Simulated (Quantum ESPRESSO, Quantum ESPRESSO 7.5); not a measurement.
# Complex bands of NaBeBr3 (cubic perovskite type) under compression and tension

Wanted: energy, gap and decay constants of NaBeBr3 (cubic perovskite type) over a range of lattice constants.

Method: plane-wave DFT, PBE, GBRV ultrasoft pseudopotentials, in Quantum ESPRESSO 7.5.

Most raw output is cut from this account.

The structure was built from a prototype and need not be the compound's stable phase.

## (1) The structure

It takes space group Pm-3m (No. 221, cubic). Conventional cell: a = 4.586 Å, b = 4.586 Å, c = 4.586 Å, α = 90.00°, β = 90.00°, γ = 90.00°. Nearest to Na lie 12 Br at 3.24 Å. Nearest to Br lie 2 Be at 2.29 Å and 4 Na at 3.24 Å. Nearest to Be lie 6 Br at 2.29 Å. Farther neighbours and most contacts between anions are not listed.

## (2) SCF with pw.x, a = 4.586 Å

pwcond needs a cell whose third axis lies along the current and stands perpendicular to the other two.

a0.scf.in reads:

```
&control
  prefix = 'a0.scf'
  outdir = './out'
  pseudo_dir = './pseudo'
  calculation = 'scf'
  tprnfor = .true.
/
&system
  ibrav = 0
  nat = 5
  ntyp = 3
  ecutwfc = 40
  ecutrho = 200
  occupations = 'fixed'
  nbnd = 21
/
&electrons
  conv_thr = 1e-09
  mixing_beta = 0.6
  electron_maxstep = 120
/
ATOMIC_SPECIES
  Na  22.9898  na_pbe_v1.5.uspp.F.UPF
  Br  79.9040  br_pbe_v1.4.uspp.F.UPF
  Be  9.0122  be_pbe_v1.4.uspp.F.UPF
CELL_PARAMETERS angstrom
  4.58600000000000 0.00000000000000 0.00000000000000
  0.00000000000000 4.58600000000000 0.00000000000000
  0.00000000000000 0.00000000000000 4.58600000000000
ATOMIC_POSITIONS crystal
  Na  0.000000000000 0.000000000000 0.000000000000
  Br  0.500000000000 0.500000000000 0.000000000000
  Be  0.500000000000 0.500000000000 0.500000000000
  Br  0.500000000000 0.000000000000 0.500000000000
  Br  0.000000000000 0.500000000000 0.500000000000
K_POINTS automatic
  6 6 6 0 0 0
```

On the command line:

```sh
$ OMP_NUM_THREADS=1 mpirun -n 4 pw.x -nk 4 -in a0.scf.in > a0.scf.out
```

It took 6 s on 4 MPI ranks of Intel Xeon Platinum 8488C (Sapphire Rapids), shared host; peak memory 0.39 GiB.

Numbers from this step:

```
free energy                          : -3597.1717 eV
valence top, on the run's zero       : 6.034 eV
conduction bottom, on the run's zero : 6.922 eV
gap by band count                    : 0.8885 eV
```

## (3) Complex band structure, a = 4.586 Å

ikind = 0 solves one period of the crystal for all kz, real and complex, at each energy and k across. ewind and epsproj trim the two-dimensional plane-wave basis; nz1 sets the subslabs.

a0.cbs.in reads:

```
&inputcond
  outdir = './out'
  prefixl = 'a0.scf'
  band_file = 'a0.cbs'
  ikind = 0
  ewind = 4.0
  epsproj = 1e-05
  nz1 = 7
  energy0 = 5.98
  denergy = -0.23
/
3
  0.00000000 0.00000000 1.00000000
  0.50000000 0.00000000 1.00000000
  0.50000000 0.50000000 1.00000000
31
```

On the command line:

```sh
$ OMP_NUM_THREADS=1 mpirun -n 4 pwcond.x -in a0.cbs.in > a0.cbs.out
```

Wall time 3.5 min (4 MPI ranks); peak memory 0.41 GiB.

Numbers from this step:

| Property | Result |
| --- | --- |
| peak of the smallest κ at (1/2, 0) | 0.344 Å⁻¹ |
| peak of the smallest κ at (1/2, 1/2) | 0.229 Å⁻¹ |

K across = (0, 0) in the cell's reciprocal vectors; values within 0.0025 1/Å of each other count once, columns are sorted by size at each energy, a dash where no further value was kept. Im kz of the slowest decaying states against energy, zero at the highest filled level of the SCF mesh:

| energy (eV) | decay 1 (Å⁻¹) | decay 2 (Å⁻¹) | decay 3 (Å⁻¹) |
| --- | --- | --- | --- |
| -0.92 | 0.108 | 0.178 | 0.364 |
| -0.69 | 0.164 | 0.252 | 0.397 |
| -0.46 | 0.199 | 0.295 | 0.421 |
| -0.23 | 0.222 | 0.327 | 0.409 |
| 0.00 | 0.235 | 0.351 | 0.376 |
| 0.23 | 0.234 | 0.345 | 0.37 |
| 0.46 | 0.209 | 0.324 | 0.385 |
| 0.69 | 0.151 | 0.316 | 0.397 |
| 0.92 | 0.313 | 0.406 | 0.482 |
| 1.15 | 0.312 | 0.414 | 0.484 |
| 1.38 | 0.309 | 0.419 | 0.484 |
| 1.61 | 0.305 | 0.423 | 0.483 |
| 1.84 | 0.298 | 0.425 | 0.481 |
| 2.07 | 0.289 | 0.425 | 0.477 |
| 2.30 | 0.278 | 0.424 | 0.471 |
| 2.53 | 0.264 | 0.422 | 0.465 |
| 2.76 | 0.246 | 0.419 | 0.457 |
| 2.99 | 0.224 | 0.414 | 0.449 |
| 3.22 | 0.196 | 0.408 | 0.439 |
| 3.45 | 0.159 | 0.4 | 0.428 |
| 3.68 | 0.101 | 0.392 | 0.415 |
| 3.91 | 0.382 | 0.401 | 0.788 |
| 4.14 | 0.37 | 0.386 | 0.751 |
| 4.37 | 0.357 | 0.369 | 0.713 |
| 4.60 | 0.342 | 0.35 | 0.671 |
| 4.83 | 0.325 | 0.329 | 0.627 |
| 5.06 | 0.306 | 0.58 | 0.654 |
| 5.29 | 0.279 | 0.283 | 0.527 |
| 5.52 | 0.249 | 0.257 | 0.469 |
| 5.75 | 0.044 | 0.212 | 0.226 |
| 5.98 | 0.02 | 0.165 | 0.187 |

K across = (1/2, 0) in the cell's reciprocal vectors; values within 0.0025 1/Å of each other count once, columns are sorted by size at each energy, a dash where no further value was kept. Im kz of the slowest decaying states against energy, zero at the highest filled level of the SCF mesh:

| energy (eV) | decay 1 (Å⁻¹) | decay 2 (Å⁻¹) | decay 3 (Å⁻¹) |
| --- | --- | --- | --- |
| -0.92 | 0.19 | 0.214 | 0.264 |
| -0.69 | 0.23 | 0.266 | 0.317 |
| -0.46 | 0.258 | 0.304 | 0.352 |
| -0.23 | 0.279 | 0.334 | 0.378 |
| 0.00 | 0.07 | 0.296 | 0.358 |
| 0.23 | 0.177 | 0.309 | 0.378 |
| 0.46 | 0.236 | 0.32 | 0.394 |
| 0.69 | 0.279 | 0.328 | 0.407 |
| 0.92 | 0.312 | 0.334 | 0.418 |
| 1.15 | 0.339 | 0.427 | 0.436 |
| 1.38 | 0.342 | 0.361 | 0.434 |
| 1.61 | 0.344 | 0.378 | 0.435 |
| 1.84 | 0.344 | 0.391 | 0.431 |
| 2.07 | 0.343 | 0.401 | 0.426 |
| 2.30 | 0.341 | 0.407 | 0.418 |
| 2.53 | 0.337 | 0.409 | 0.445 |
| 2.76 | 0.331 | 0.397 | 0.41 |
| 2.99 | 0.323 | 0.382 | 0.406 |
| 3.22 | 0.313 | 0.364 | 0.399 |
| 3.45 | 0.3 | 0.341 | 0.387 |
| 3.68 | 0.283 | 0.31 | 0.357 |
| 3.91 | 0.258 | 0.265 | 0.272 |
| 4.14 | 0.073 | 0.177 | 0.218 |
| 4.37 | 0.102 | 0.165 | 0.4 |
| 4.60 | 0.189 | 0.247 | 0.389 |
| 4.83 | 0.285 | 0.31 | 0.377 |
| 5.06 | 0.331 | 0.341 | 0.363 |
| 5.29 | 0.283 | 0.328 | 0.347 |
| 5.52 | 0.226 | 0.276 | 0.33 |
| 5.75 | 0.146 | 0.22 | 0.311 |
| 5.98 | 0.15 | 0.262 | 0.289 |

K across = (1/2, 1/2) in the cell's reciprocal vectors; values within 0.0025 1/Å of each other count once, columns are sorted by size at each energy, a dash where no further value was kept. Table of Im kz of the slowest decaying states by energy, zero at the highest filled level of the SCF mesh:

| energy (eV) | decay 1 (Å⁻¹) | decay 2 (Å⁻¹) | decay 3 (Å⁻¹) |
| --- | --- | --- | --- |
| -0.92 | 0.111 | 0.626 | 0.691 |
| -0.69 | 0.144 | 0.615 | 0.795 |
| -0.23 | 0.185 | 0.588 | 0.681 |
| 0.00 | 0.012 | 0.051 | 0.199 |
| 0.46 | 0.209 | 0.218 | 0.537 |
| 0.69 | 0.223 | 0.249 | 0.516 |
| 1.15 | 0.229 | 0.301 | 0.469 |
| 1.38 | 0.229 | 0.318 | 0.442 |
| 1.61 | 0.228 | 0.33 | 0.413 |
| 2.07 | 0.219 | 0.341 | 0.728 |
| 2.30 | 0.211 | 0.299 | 0.34 |
| 2.76 | 0.178 | 0.19 | 0.324 |
| 2.99 | 0.042 | 0.174 | 0.307 |
| 3.45 | 0.13 | 0.246 | 0.537 |
| 3.68 | 0.094 | 0.187 | 0.495 |
| 3.91 | 0.445 | 0.945 | 1.05 |
| 4.37 | 0.226 | 0.925 | 1.04 |
| 4.60 | 0.258 | 0.914 | 1.03 |
| 5.06 | 0.331 | 0.889 | 1.02 |
| 5.29 | 0.345 | 0.876 | 1.01 |
| 5.75 | 0.356 | 0.847 | 0.991 |
| 5.98 | 0.021 | 0.355 | 0.832 |

## (4) Self-consistent run, a = 4.733 Å

a1.scf.in is the input of step 2 with these lines changed:

```diff
@@ -1,3 +1,3 @@
 &control
-  prefix = 'a0.scf'
+  prefix = 'a1.scf'
   outdir = './out'
@@ -26,5 +26,5 @@
 CELL_PARAMETERS angstrom
-  4.58600000000000 0.00000000000000 0.00000000000000
-  0.00000000000000 4.58600000000000 0.00000000000000
-  0.00000000000000 0.00000000000000 4.58600000000000
+  4.73300000000000 0.00000000000000 0.00000000000000
+  0.00000000000000 4.73300000000000 0.00000000000000
+  0.00000000000000 0.00000000000000 4.73300000000000
 ATOMIC_POSITIONS crystal
```

On the command line:

```sh
$ OMP_NUM_THREADS=1 mpirun -n 4 pw.x -nk 4 -in a1.scf.in > a1.scf.out
```

Wall time 6.9 s (4 MPI ranks); peak memory 0.41 GiB; 26 s of CPU time.

Numbers from this step:

| Property | Result |
| --- | --- |
| free energy | -3597.7525 eV |
| valence top, on the run's zero | 4.815 eV |
| conduction bottom, on the run's zero | 5.826 eV |
| gap by band count | 1.011 eV |

## (5) Complex bands with pwcond.x, a = 4.733 Å

a1.cbs.in is the input of step 3 with these lines changed:

```diff
@@ -2,4 +2,4 @@
   outdir = './out'
-  prefixl = 'a0.scf'
-  band_file = 'a0.cbs'
+  prefixl = 'a1.scf'
+  band_file = 'a1.cbs'
   ikind = 0
```

On the command line:

```sh
$ OMP_NUM_THREADS=1 mpirun -n 4 pwcond.x -in a1.cbs.in > a1.cbs.out
```

The job ended after 5 min (4 MPI ranks; peak memory 0.5 GiB; 20 min of CPU time).

Numbers from this step:

| Item | Value |
| --- | --- |
| peak of the smallest κ at (1/2, 0) | 0.369 Å⁻¹ |
| peak of the smallest κ at (1/2, 1/2) | 0.238 Å⁻¹ |

K across = (0, 0) in the cell's reciprocal vectors; values within 0.0025 1/Å of each other count once, columns are sorted by size at each energy, a dash where no further value was kept. Im kz of the slowest decaying states against energy, zero at the highest filled level of the SCF mesh:

| energy (eV) | decay 1 (Å⁻¹) | decay 2 (Å⁻¹) | decay 3 (Å⁻¹) |
| --- | --- | --- | --- |
| -0.92 | 0.027 | 0.051 | 0.338 |
| -0.69 | 0.129 | 0.224 | 0.385 |
| -0.46 | 0.172 | 0.285 | 0.419 |
| -0.23 | 0.197 | 0.325 | 0.444 |
| 0.00 | 0.211 | 0.355 | 0.415 |
| 0.23 | 0.214 | 0.378 | 0.387 |
| 0.46 | 0.201 | 0.362 | 0.397 |
| 0.69 | 0.167 | 0.343 | 0.412 |
| 0.92 | 0.095 | 0.33 | 0.423 |
| 1.15 | 0.321 | 0.433 | 0.504 |
| 1.38 | 0.312 | 0.44 | 0.505 |
| 1.61 | 0.303 | 0.445 | 0.505 |
| 1.84 | 0.293 | 0.449 | 0.503 |
| 2.07 | 0.28 | 0.451 | 0.5 |
| 2.30 | 0.264 | 0.451 | 0.496 |
| 2.53 | 0.244 | 0.45 | 0.49 |
| 2.76 | 0.219 | 0.448 | 0.483 |
| 2.99 | 0.188 | 0.444 | 0.475 |
| 3.22 | 0.144 | 0.44 | 0.466 |
| 3.45 | 0.069 | 0.434 | 0.456 |
| 3.68 | 0.426 | 0.444 | 0.839 |
| 3.91 | 0.418 | 0.431 | 0.807 |
| 4.14 | 0.408 | 0.416 | 0.773 |
| 4.37 | 0.396 | 0.401 | 0.738 |
| 4.60 | 0.383 | 0.701 | 0.807 |
| 4.83 | 0.364 | 0.368 | 0.663 |
| 5.06 | 0.342 | 0.351 | 0.622 |
| 5.29 | 0.318 | 0.332 | 0.578 |
| 5.52 | 0.291 | 0.31 | 0.53 |
| 5.75 | 0.26 | 0.285 | 0.477 |
| 5.98 | 0.046 | 0.222 | 0.255 |

## (6) Ground state, a = 4.879 Å

a2.scf.in is the input of step 4 with these lines changed:

```diff
@@ -1,3 +1,3 @@
 &control
-  prefix = 'a1.scf'
+  prefix = 'a2.scf'
   outdir = './out'
@@ -26,5 +26,5 @@
 CELL_PARAMETERS angstrom
-  4.73300000000000 0.00000000000000 0.00000000000000
-  0.00000000000000 4.73300000000000 0.00000000000000
-  0.00000000000000 0.00000000000000 4.73300000000000
+  4.87900000000000 0.00000000000000 0.00000000000000
+  0.00000000000000 4.87900000000000 0.00000000000000
+  0.00000000000000 0.00000000000000 4.87900000000000
 ATOMIC_POSITIONS crystal
```

On the command line:

```sh
$ OMP_NUM_THREADS=1 mpirun -n 4 pw.x -nk 4 -in a2.scf.in > a2.scf.out
```

Wall time 8.7 s (4 MPI ranks); peak memory 0.43 GiB; 33 s of CPU time.

Numbers from this step:

```
free energy                          : -3598.0050 eV
valence top, on the run's zero       : 3.760 eV
conduction bottom, on the run's zero : 4.773 eV
gap by band count                    : 1.014 eV
```

The run needed 9 iterations to bring the estimated error under 1e-09 Ry.

## (7) Complex band structure, a = 4.879 Å

a2.cbs.in is the input of step 5 with these lines changed:

```diff
@@ -2,4 +2,4 @@
   outdir = './out'
-  prefixl = 'a1.scf'
-  band_file = 'a1.cbs'
+  prefixl = 'a2.scf'
+  band_file = 'a2.cbs'
   ikind = 0
```

On the command line:

```sh
$ OMP_NUM_THREADS=1 mpirun -n 4 pwcond.x -in a2.cbs.in > a2.cbs.out
```

The job ended after 5.5 min (4 MPI ranks; peak memory 0.44 GiB; 22 min of CPU time).

Numbers from this step:

| Property | Result |
| --- | --- |
| peak of the smallest κ at the zone centre | 0.192 Å⁻¹ |
| energy of the peak at the zone centre | 0.23 eV |
| peak of the smallest κ at (1/2, 0) | 0.407 Å⁻¹ |
| peak of the smallest κ at (1/2, 1/2) | 0.248 Å⁻¹ |

K across = (0, 0) in the cell's reciprocal vectors; values within 0.0025 1/Å of each other count once, columns are sorted by size at each energy, a dash where no further value was kept. Im kz of the slowest decaying states against energy, zero at the highest filled level of the SCF mesh:

| energy (eV) | decay 1 (Å⁻¹) | decay 2 (Å⁻¹) | decay 3 (Å⁻¹) |
| --- | --- | --- | --- |
| -0.92 | 0.295 | 0.419 | 0.538 |
| -0.69 | 0.091 | 0.181 | 0.367 |
| -0.23 | 0.175 | 0.321 | 0.445 |
| 0.00 | 0.19 | 0.358 | 0.44 |
| 0.46 | 0.18 | 0.393 | 0.408 |
| 0.69 | 0.151 | 0.373 | 0.425 |
| 1.15 | 0.342 | 0.451 | 0.522 |
| 1.38 | 0.329 | 0.46 | 0.524 |
| 1.61 | 0.315 | 0.466 | 0.525 |
| 2.07 | 0.282 | 0.474 | 0.522 |
| 2.30 | 0.262 | 0.476 | 0.518 |
| 2.76 | 0.205 | 0.475 | 0.506 |
| 2.99 | 0.163 | 0.473 | 0.499 |
| 3.45 | 0.464 | 0.48 | 0.881 |
| 3.68 | 0.458 | 0.469 | 0.851 |
| 3.91 | 0.45 | 0.456 | 0.821 |
| 4.37 | 0.012 | 0.427 | 0.431 |
| 4.60 | 0.411 | 0.419 | 0.724 |
| 5.06 | 0.372 | 0.391 | 0.652 |
| 5.29 | 0.02 | 0.349 | 0.374 |
| 5.75 | 0.296 | 0.332 | 0.527 |
| 5.98 | 0.071 | 0.263 | 0.307 |

K across = (1/2, 0) in the cell's reciprocal vectors; values within 0.0025 1/Å of each other count once, columns are sorted by size at each energy, a dash where no further value was kept. Table of Im kz of the slowest decaying states by energy, zero at the highest filled level of the SCF mesh:

| energy (eV) | decay 1 (Å⁻¹) | decay 2 (Å⁻¹) | decay 3 (Å⁻¹) |
| --- | --- | --- | --- |
| -0.92 | 0.071 | 0.095 | 0.162 |
| -0.69 | 0.21 | 0.229 | 0.259 |
| -0.46 | 0.267 | 0.279 | 0.327 |
| -0.23 | 0.295 | 0.326 | 0.369 |
| 0.00 | 0.062 | 0.316 | 0.362 |
| 0.23 | 0.194 | 0.334 | 0.391 |
| 0.46 | 0.261 | 0.348 | 0.414 |
| 0.69 | 0.309 | 0.36 | 0.433 |
| 0.92 | 0.346 | 0.369 | 0.448 |
| 1.15 | 0.375 | 0.46 | - |
| 1.38 | 0.384 | 0.398 | 0.463 |
| 1.61 | 0.389 | 0.415 | 0.463 |
| 1.84 | 0.393 | 0.428 | 0.461 |
| 2.07 | 0.396 | 0.437 | 0.457 |
| 2.30 | 0.399 | 0.442 | 0.452 |
| 2.76 | 0.402 | 0.435 | 0.441 |
| 2.99 | 0.404 | 0.423 | 0.435 |
| 3.22 | 0.407 | 0.424 | 0.492 |
| 3.45 | 0.388 | 0.409 | 0.412 |
| 3.68 | 0.356 | 0.388 | 0.421 |
| 3.91 | 0.267 | 0.359 | 0.381 |
| 4.14 | 0.301 | 0.315 | 0.391 |
| 4.37 | 0.123 | 0.23 | 0.356 |
| 4.60 | 0.124 | 0.169 | 0.325 |
| 4.83 | 0.181 | 0.278 | 0.294 |
| 5.06 | 0.194 | 0.258 | 0.32 |
| 5.29 | 0.191 | 0.215 | 0.309 |
| 5.52 | 0.157 | 0.178 | 0.216 |
| 5.75 | 0.049 | 0.157 | 0.365 |
| 5.98 | 0.126 | 0.366 | 0.371 |

K across = (1/2, 1/2) in the cell's reciprocal vectors; values within 0.0025 1/Å of each other count once, columns are sorted by size at each energy, a dash where no further value was kept. Table of Im kz of the slowest decaying states by energy, zero at the highest filled level of the SCF mesh:

| energy (eV) | decay 1 (Å⁻¹) | decay 2 (Å⁻¹) | decay 3 (Å⁻¹) |
| --- | --- | --- | --- |
| -0.92 | 0.078 | 0.579 | 0.652 |
| -0.69 | 0.131 | 0.646 | 0.775 |
| -0.23 | 0.188 | 0.629 | 0.749 |
| 0.00 | 0.012 | 0.057 | 0.206 |
| 0.46 | 0.23 | 0.233 | 0.591 |
| 0.69 | 0.238 | 0.276 | 0.575 |
| 1.15 | 0.247 | 0.332 | 0.537 |
| 1.38 | 0.248 | 0.349 | 0.516 |
| 1.61 | 0.247 | 0.361 | 0.492 |
| 2.07 | 0.238 | 0.371 | 0.438 |
| 2.30 | 0.231 | 0.368 | 0.406 |
| 2.76 | 0.208 | 0.328 | 0.348 |
| 2.99 | 0.192 | 0.279 | 0.329 |
| 3.45 | 0.126 | 0.144 | 0.261 |
| 3.68 | 0.105 | 0.197 | 0.555 |
| 3.91 | 0.007 | 0.013 | 0.519 |
| 4.37 | 0.415 | 0.953 | 1.05 |
| 4.60 | 0.278 | 0.941 | 1.02 |
| 5.06 | 0.353 | 0.916 | 0.933 |
| 5.29 | 0.365 | 0.887 | 0.903 |
| 5.75 | 0.02 | 0.371 | 0.787 |
| 5.98 | 0.062 | 0.368 | 0.731 |

## (8) Self-consistent run, a = 5.025 Å

a3.scf.in is the input of step 6 with these lines changed:

```diff
@@ -1,3 +1,3 @@
 &control
-  prefix = 'a2.scf'
+  prefix = 'a3.scf'
   outdir = './out'
@@ -26,5 +26,5 @@
 CELL_PARAMETERS angstrom
-  4.87900000000000 0.00000000000000 0.00000000000000
-  0.00000000000000 4.87900000000000 0.00000000000000
-  0.00000000000000 0.00000000000000 4.87900000000000
+  5.02500000000000 0.00000000000000 0.00000000000000
+  0.00000000000000 5.02500000000000 0.00000000000000
+  0.00000000000000 0.00000000000000 5.02500000000000
 ATOMIC_POSITIONS crystal
```

On the command line:

```sh
$ OMP_NUM_THREADS=1 mpirun -n 4 pw.x -nk 4 -in a3.scf.in > a3.scf.out
```

Run time: 8.7 s. Hardware: 4 MPI ranks; peak memory 0.45 GiB.

Numbers from this step:

- free energy: -3598.0159 eV
- valence top, on the run's zero: 2.837 eV
- conduction bottom, on the run's zero: 3.764 eV
- gap by band count: 0.9274 eV

## (9) Complex bands with pwcond.x, a = 5.025 Å

a3.cbs.in is the input of step 7 with these lines changed:

```diff
@@ -2,4 +2,4 @@
   outdir = './out'
-  prefixl = 'a2.scf'
-  band_file = 'a2.cbs'
+  prefixl = 'a3.scf'
+  band_file = 'a3.cbs'
   ikind = 0
```

On the command line:

```sh
$ OMP_NUM_THREADS=1 mpirun -n 4 pwcond.x -in a3.cbs.in > a3.cbs.out
```

Elapsed: 6.7 min, on 4 MPI ranks; peak memory 0.57 GiB.

Numbers from this step:

| Item | Value |
| --- | --- |
| peak of the smallest κ at the zone centre | 0.17 Å⁻¹ |
| energy of the peak at the zone centre | 0 eV |
| peak of the smallest κ at (1/2, 0) | 0.45 Å⁻¹ |
| peak of the smallest κ at (1/2, 1/2) | 0.257 Å⁻¹ |

[end of part 1 of 2]

[Logs are printed without paths, hosts, clocks, repeated set-up lines and the standing remarks that a program may print on its own settings, such as how far it seeks lower states.]

[Hosts, paths, dates, database ids (printed as entryN), source tags and the programs' standing remarks are cut or masked in the printed files.]

[Maps of the electrostatic potential energy from the unnamed code leave out the sawtooth potential of an applied field or a dipole correction, so their vacuum need not be flat; planar profiles and work functions include it.]
